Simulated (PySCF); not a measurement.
CH₃BrCl₂Si, SMILES C[Si](Cl)(Cl)Br. Coordinates come from a TPSSh-D3(BJ)/def2-SVP optimisation.

Level of theory: TPSSh-D3(BJ)/def2-SVP run with PySCF 2.14.0.

Harmonic wavenumbers (cm⁻¹): 130, 138, 170, 187, 201, 208, 385, 532, 583, 749, 813, 817, 1286, 1441, 1442, 3041, 3146, 3148. Rotational constants (GHz): 1.690, 1.074, 0.8865; symmetry number 1.

### Question
Work out the zero-point energy and the ideal-gas rigid-rotor harmonic-oscillator thermochemistry at 298.15 K and 1 atm.

### Answer
ZPE = ½ Σ hcν = ½ × 18414 cm⁻¹ = 110.14 kJ/mol. H − E(el) = 132.15 kJ/mol. Entropy in J/(mol K): translation 174.44, rotation 124.18, vibration 73.01, total 371.63. G − E(el) = 21.35 kJ/mol. Cp = 105.75 J/(mol K). Modes under 150 cm⁻¹ make the vibrational entropy uncertain.
